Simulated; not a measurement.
# CeSnO3 in P4bm, a phase reached by a soft mode: a soft mode frozen in, part 3 of 3

Wanted: the energy along a soft mode of CeSnO3 in P4bm, a phase reached by a soft mode and the structure at the end.

DFT PBEsol, scalar-relativistic, plane waves, PAW; PAW set soft_1.

So far. Step 5 (Energy along the mode, all amplitudes (two of the runs …): The lowest of the steps tried is the last one, at 0.6 Å, 8.93 meV/atom below the parent; the bottom of the well need not coincide with a step. Step 7 (The new phase in its own primitive cell): The largest force component left is 0.83 meV/Å and the pressure is 0.001 GPa, within the tolerances set. The cell now holds 15.79 Å³/atom.

The structure was built from a prototype and need not be the compound's stable phase.

### 8. Modes of the new phase

A relaxed structure may still be a saddle point, so its zone-centre modes are computed. The response to a homogeneous field gives the Born charges and the dielectric tensor.

input.yaml

```yaml
crystal:
  lattice:
    - [4.4884568398, 0.0, -0.0005576443]
    - [0.0, 5.7392946708, 0.0]
    - [-0.0686139824, 0.0, 6.1297916838]
  atoms:
    - { symbol: Sn, position: [0.0281005185, 0.2804077724, 0.9429118162] }
    - { symbol: Sn, position: [0.0281005185, 0.7195922276, 0.4429118162] }
    - { symbol: Ce, position: [0.4889788144, 0.7592140278, 0.0056090924] }
    - { symbol: Ce, position: [0.4889788144, 0.2407859722, 0.5056090924] }
    - { symbol: O, position: [0.4454592071, 0.4184502778, 0.841673914] }
    - { symbol: O, position: [0.3678339719, 0.0627499013, 0.2033673929] }
    - { symbol: O, position: [0.4454592071, 0.5815497222, 0.341673914] }
    - { symbol: O, position: [0.3678339719, 0.9372500987, 0.7033673929] }
    - { symbol: O, position: [0.9781918407, 0.6416162622, 0.0550809963] }
    - { symbol: O, position: [0.9781918407, 0.3583837378, 0.5550809963] }
kpoints:
  mp_grid: { grid: [6, 6, 6] }
hamiltonian:
  xc: pbesol
  pseudopotentials: { kind: paw, paw: { folder: soft_1 }, xc_functional: pbe }
scf:
  occupations: { method: fixed }
output:
  eigenvalues: true
phonons:
  method: dfpt
  dielectric: true
  rigid_motions: translations
```

On the command line:

```sh
$ dft run input.yaml --threads 8 --pin off --max-ram 16384MiB --backend cpu --events-out ev --progress --plain --runs-dir out
```

Numbers of over 12 decimals in the logs are rounded to 6 here.

Log:

```text
[...]
Crystal: 10 atoms, lattice volume = 157.907 Å³
Basis set: ecut = 420 eV, 3085 PW (Γ), exchange–correlation on 64×80×96 points (8 copies of the dense FFT grid, shifted against one another)
Bands: 54, of which v1, the nominal top of the filled ones, is band 44 counted from 1 (43 counted from 0)
Symmetry: 2 space group operations
k-points: 112 of 216 (irreducible under 1 space group operation, time reversal used)
[...]
SCF iter   1: F=—  HF=-28247.262220 eV  |F-HF|=—  |Δ(HF+E_count)|=         —  Δρ=1.54e-1  dr2=6.22e1  ethr=3.10e-3  ⟨swp⟩=3.1  Hψ=20978  notcnv=0  defer=172
[...]
SCF iter  19: F=-28243.551934 eV  HF=-28243.551934 eV  |F-HF|=2.55e-11  |Δ(HF+E_count)|=  1.09e-11  Δρ=1.68e-7  dr2=4.05e-11  ethr=1.00e-12  ⟨swp⟩=17.8  Hψ=43385  notcnv=0
SCF 1 converged in 19 iterations: F = -28243.551934 eV  dr2 = 4.05e-11
[...]
NSCF: frozen V_eff on 2 k-points
[...]
Bands: 45, of which v1, the nominal top of the filled ones, is band 44 counted from 1 (43 counted from 0)
k-points: 54 of 216 (time reversal used)
[...]
Eigensolver: Dense (54 Hₖ)
SCF iter   1: F=—  HF=-28243.387739 eV  |F-HF|=—  |Δ(HF+E_count)|=         —  Δρ=5.37e-4  dr2=1.26e-4  ethr=1.00e-1
[...]
SCF iter   7: F=-28243.387832 eV  HF=-28243.387832 eV  |F-HF|=3.58e-9  |Δ(HF+E_count)|=   2.00e-8  Δρ=3.23e-6  dr2=1.72e-8  ethr=3.43e-10
SCF 1 converged in 7 iterations: F = -28243.387832 eV  dr2 = 1.72e-8
[...]
SCF converged after 19 iterations
Free energy (F): -28243.551934 eV
[...]
Internal energy: -28243.551934 eV  (E = F + TS)
E sigma→0 (E₀):  -28243.551934 eV
Fermi energy:    9.529061 eV
[...]
--- Band table (eV; the first three rows and the last of 112) ---
  k-point 0: bands = [... 40 lower, 7.8329, 8.3552, 8.4087, 9.1841, 10.5101, 10.5402, 10.5873, 10.6169, ... 6 higher]
  k-point 1: bands = [... 40 lower, 7.8273, 8.2565, 8.4608, 9.0956, 10.5120, 10.5375, 10.5961, 10.6059, ... 6 higher]
  k-point 2: bands = [... 40 lower, 7.7720, 8.0133, 8.5678, 8.9002, 10.5184, 10.5311, 10.5874, 10.5959, ... 6 higher]
  k-point 111: bands = [... 40 lower, 8.0511, 8.0511, 9.2426, 9.2426, 10.5355, 10.5355, 10.5975, 10.5975, ... 6 higher]
[...]
ASR residual: 1.476e-4 → 0.000e0 eV/Å²; symmetrization residual: 2.084e-6 eV/Å²
[...]
ε∞ (high-frequency dielectric tensor):
        7.856100    -0.000000     0.441130
       -0.000000     8.716116     0.000000
        0.441130     0.000000     8.322653
[...]
Born effective charges Z* (e; rows j = field, columns β = displacement):
    site 0:
         3.35158   -0.69789    0.11566
        -0.59257    3.03078   -0.32748
         0.10202   -0.10989    3.01451
    site 1:
         3.35158    0.69789    0.11566
         0.59257    3.03078    0.32748
         0.10202    0.10989    3.01451
    site 2:
         5.35837    0.10829    0.20350
        -0.49671    6.36841   -0.64299
         0.13029    0.20413    6.47377
    site 3:
         5.35837   -0.10829    0.20350
         0.49671    6.36841    0.64299
         0.13029   -0.20413    6.47377
    site 4:
        -2.69961   -0.37889    0.30217
        -0.38556   -3.12462   -1.34742
         0.15499   -1.28461   -2.87457
    site 5:
        -2.15362    0.32940   -0.40290
         0.20182   -3.51503   -1.31052
        -0.44094   -1.46044   -4.14194
    site 6:
        -2.69961    0.37889    0.30217
         0.38556   -3.12462    1.34742
         0.15499    1.28461   -2.87457
    site 7:
        -2.15362   -0.32940   -0.40290
        -0.20182   -3.51503    1.31052
        -0.44094    1.46044   -4.14194
    site 8:
        -3.85672    0.12188   -0.21844
         0.18256   -2.75954   -0.43906
         0.05363   -0.83145   -2.47178
    site 9:
        -3.85672   -0.12188   -0.21844
        -0.18256   -2.75954    0.43906
         0.05363    0.83145   -2.47178
  Z* charge neutrality: 1.656e-2 e pre-enforcement
[...]
optical modes at Γ without the LO–TO term, one row a degenerate level:
      ω (cm⁻¹)  modes    IR ((D/Å)²/amu)
        -76.08      1             7.3915
         69.90      1            12.1878
         82.41      1             3.0393
         86.45      1             3.3875
         99.71      1             0.0002
        120.30      1             0.0000
        144.09      1             1.9142
[...]
optical modes at Γ + LO–TO along q̂ = [1.0000, 0.0000, 0.0000]:
      ω (cm⁻¹)  modes    IR ((D/Å)²/amu)
[...]
optical modes at Γ + LO–TO along q̂ = [0.0000, 1.0000, 0.0000]:
      ω (cm⁻¹)  modes    IR ((D/Å)²/amu)
[...]
optical modes at Γ + LO–TO along q̂ = [0.0000, 0.0000, 1.0000]:
      ω (cm⁻¹)  modes    IR ((D/Å)²/amu)
[...]
257.23      1             8.6497
        291.43      1             0.1441
        316.97      1             0.0182
        319.84      1            10.3560
        325.08      1            33.4635
        346.19      1            21.4528
        368.56      1             8.4042
        399.40      1            24.4030
        410.72      1            10.2730
        438.18      1             1.4201
        543.85      1           112.9621
        603.56      1             0.1593
```

Elapsed: 4.5 min, on 8 threads of Intel Xeon 6975P-C (Granite Rapids), shared host; peak memory 4.5 GiB; 30 min of CPU time.

Numbers from this step:

| Quantity | Value |
| --- | --- |
| sum-rule residual before enforcement | 1.48e-4 eV/Å² |
| miss of the charge sum rule | 0.01656 e |
| estimated error of the dielectric tensor | 0.04123 |
| estimated error of the Born charges | 0.02689 e |
| point group | m |
| highest optical mode at the zone centre (no LO-TO term) | 603.6 cm⁻¹ |
| lowest optical zone-centre mode | -76.08 cm⁻¹ |
| mean high-frequency dielectric constant | 8.298 |
| largest Born charge (third of the trace) | 6.067 e |
| top of the zone-centre spectrum with the field | 604.2 cm⁻¹ |

Without the LO-TO term. Patterns of degenerate modes are one choice out of their space. The modes at Γ (shares of kinetic energy by element, %) (negative means imaginary):

| mode | frequency (cm⁻¹) | symmetry | Sn % | Ce % | O % |
| --- | --- | --- | --- | --- | --- |
| 1 | -76.1 | A'' | 52 | 3 | 45 |
| 2 | 0.0 | acoustic | 39 | 46 | 16 |
| 3 | 0.0 | acoustic | 39 | 46 | 16 |
| 4 | 0.0 | acoustic | 39 | 46 | 16 |
| 5 | 69.9 | A' | 62 | 20 | 18 |
| 6 | 82.4 | A'' | 64 | 19 | 17 |
| 7 | 86.5 | A' | 65 | 17 | 18 |
| 8 | 99.7 | A'' | 3 | 95 | 2 |
| 9 | 120.3 | A'' | 66 | 2 | 32 |
| 10 | 144.1 | A'' | 39 | 47 | 15 |
| 11 | 145.2 | A' | 42 | 35 | 23 |
| 12 | 155.6 | A' | 7 | 39 | 53 |
| 13 | 166.4 | A' | 9 | 24 | 66 |
| 14 | 170.2 | A'' | 10 | 11 | 79 |
| 15 | 218.1 | A' | 11 | 35 | 54 |
| 16 | 227.2 | A' | 3 | 4 | 92 |
| 17 | 237.1 | A'' | 14 | 61 | 25 |
| 18 | 248.6 | A'' | 2 | 7 | 91 |
| 19 | 252.3 | A' | 11 | 18 | 71 |
| 20 | 291.4 | A' | 1 | 8 | 90 |
| 21 | 316.7 | A' | 6 | 4 | 90 |
| 22 | 317.0 | A'' | 3 | 1 | 97 |
| 23 | 319.8 | A'' | 3 | 2 | 94 |
| 24 | 328.0 | A' | 4 | 1 | 95 |
| 25 | 346.2 | A'' | 1 | 3 | 96 |
| 26 | 397.9 | A' | 0 | 2 | 98 |
| 27 | 399.4 | A'' | 0 | 2 | 98 |
| 28 | 410.7 | A'' | 5 | 0 | 95 |
| 29 | 439.6 | A' | 1 | 0 | 98 |
| 30 | 603.6 | A'' | 0 | 0 | 99 |

Optical modes at the zone centre, without and with the macroscopic field of the longitudinal modes; each column is sorted by frequency, so a row need not hold one and the same mode. Modes with and without the field, by row:

| rank among optical modes | no field (cm⁻¹) | q along (1, 0, 0) (cm⁻¹) | q along (0, 1, 0) (cm⁻¹) | q along (0, 0, 1) (cm⁻¹) |
| --- | --- | --- | --- | --- |
| 1 | -76.1 | -76.1 | -49.1 | -76.1 |
| 2 | 69.9 | 78.1 | 69.9 | 79.6 |
| 3 | 82.4 | 82.4 | 86.5 | 82.4 |
| 4 | 86.5 | 86.5 | 92.9 | 98.6 |
| 5 | 99.7 | 99.7 | 99.7 | 99.7 |
| 6 | 120.3 | 120.3 | 120.3 | 120.3 |
| 7 | 144.1 | 144.1 | 145.2 | 144.1 |
| 8 | 145.2 | 145.8 | 147 | 147.2 |
| 9 | 155.6 | 166.3 | 155.6 | 156.1 |
| 10 | 166.4 | 170.2 | 166.4 | 170.2 |
| 11 | 170.2 | 192 | 178.7 | 201.4 |
| 12 | 218.1 | 218.8 | 218.1 | 226.1 |
| 13 | 227.2 | 237.1 | 227.2 | 237 |
| 14 | 237.1 | 246.5 | 237.5 | 237.1 |
| 15 | 248.6 | 248.6 | 252.3 | 248.6 |
| 16 | 252.3 | 262.4 | 280.7 | 257.2 |
| 17 | 291.4 | 291.6 | 291.4 | 291.4 |
| 18 | 316.7 | 317 | 316.7 | 317 |
| 19 | 317 | 319.8 | 317 | 319.8 |
| 20 | 319.8 | 324.7 | 327.4 | 325.1 |
| 21 | 328 | 346.2 | 328 | 346.2 |
| 22 | 346.2 | 392.5 | 370.5 | 368.6 |
| 23 | 397.9 | 399.4 | 397.9 | 399.4 |
| 24 | 399.4 | 410.7 | 407.6 | 410.7 |
| 25 | 410.7 | 436.9 | 439.6 | 438.2 |
| 26 | 439.6 | 490.1 | 538.7 | 543.9 |
| 27 | 603.6 | 603.6 | 604.2 | 603.6 |

Born charge (rows field, columns displacement) (e), principal values of the symmetric part by kind of site:

| atom | atoms with these values | low | middle | high | mean |
| --- | --- | --- | --- | --- | --- |
| Sn1 | 2 | 2.50 | 2.98 | 3.91 | 3.13 |
| Ce3 | 2 | 5.31 | 6.20 | 6.69 | 6.07 |
| O5 | 2 | -4.33 | -2.84 | -1.52 | -2.90 |
| O6 | 2 | -5.26 | -2.76 | -1.79 | -3.27 |
| O9 | 2 | -3.88 | -3.26 | -1.95 | -3.03 |

In full for Ce3:

```
 5.36  0.11  0.20
-0.50  6.37 -0.64
 0.13  0.20  6.47
```

High-frequency dielectric tensor:

```
7.86 0.00 0.44
0.00 8.72 0.00
0.44 0.00 8.32
```

Transverse modes; imaginary modes are left out. Infrared lines, with heights relative to the strongest:

| position (cm⁻¹) | lines merged | relative intensity |
| --- | --- | --- |
| 70 | 1 | 20 |
| 82 | 1 | 4.9 |
| 86 | 1 | 5.4 |
| 100 | 1 | 0.0 |
| 120 | 1 | 0.0 |
| 144 | 1 | 3.1 |
| 145 | 1 | 8.0 |
| 156 | 1 | 43 |
| 166 | 1 | 42 |
| 170 | 1 | 8.7 |
| 218 | 1 | 12 |
| 227 | 1 | 22 |
| 237 | 1 | 2.0 |
| 249 | 1 | 46 |
| 252 | 1 | 6.6 |
| 291 | 1 | 0.8 |
| 317 | 2 | 100 |
| 320 | 1 | 17 |
| 328 | 1 | 37 |
| 346 | 1 | 34 |
| 398 | 1 | 46 |
| 399 | 1 | 39 |
| 411 | 1 | 17 |
| 440 | 1 | 3.0 |
| 604 | 1 | 0.3 |

Before it was imposed, the acoustic sum rule was missed by 1.5e-4 eV/Å² and the charge sum rule by 0.017 e. Small misses are needed for a sound result but don't prove that mesh and cutoff are converged. The lowest optical mode is imaginary, 76.1i cm⁻¹, so the energy falls along it.

### 9. The phases reached

The phases reached along the modes that were followed are set side by side.

Energies are those of the first relaxation, on the mesh of the frozen mode; space group, volume and gap are those of the last relaxation. Phases, by row:

| mode frozen in | space group | energy from parent (meV/atom) | volume (Å³/atom) | gap on mesh (eV) | lowest zone-centre optical mode (cm⁻¹) | largest shift (Å) |
| --- | --- | --- | --- | --- | --- | --- |
| parent | P4bm | 0 | 16.24 | 1.287 | – | – |
| q = (0, 0, 0), 68i cm⁻¹ | Cm | -60.58 | 16.37 | 1.035 | 64.3 | 0.709 |
| q = (0, 0, 0), 68i cm⁻¹ | Pc | -39.47 | 15.79 | 0.966 | -76.1 | 0.683 |

### 10. Outcome

```
unstable mode of the parent                                                      : q = (0, 0, 0), 68i cm⁻¹
depth at the lowest point sampled                                                : 8.93 meV/atom
largest atomic shift at that point                                               : 0.6 Å
space group reached (within 0.01 Å)                                              : Pc
energy gained over the parent (first relaxation, on the mesh of the frozen mode) : 39.5 meV/atom
volume per atom, phase reached                                                   : 15.8 Å³
gap on the k-mesh, phase reached                                                 : 0.966 eV
lowest optical zone-centre mode, phase reached                                   : -76.1 cm⁻¹
highest optical mode at the zone centre (no LO-TO term), phase reached           : 604 cm⁻¹
```

**Reading.** Along this mode the structure falls into Pc, 39.5 meV/atom below the parent. At the parent's cell the well is 8.934 meV/atom deep on the steps tried, with its lowest point at a shift of 0.6 Å. That is the last step tried, so the steps alone don't bracket the bottom of the well. Relaxing atoms and cell changes the gain by +30.54 meV/atom against the lowest step (energies at zero smearing). Most of the total comes from this relaxation. The new phase still has an imaginary mode at the zone centre of its cell, so it is a saddle point on the way to a lower structure. Of the 2 patterns followed to their end from this parent, this one ends 21.1 meV/atom above the lowest, Cm. Each path keeps the symmetry of its pattern, so a lower phase may lie along a pattern not tried. The 4f shell is treated without a U, so valence and screening may be off. Spin-orbit coupling is left out, which can matter for the heavy elements here. The PAW files were made for PBE and serve the other functionals too. The starting cell was built on a prototype and not taken from a measurement, so the phase need not exist.

[Logs are printed without paths, hosts, clocks, repeated set-up lines and the standing remarks that a program may print on its own settings, such as how far it seeks lower states.]

[Hosts, paths, dates, database ids (printed as entryN), source tags and the programs' standing remarks are cut or masked in the printed files.]
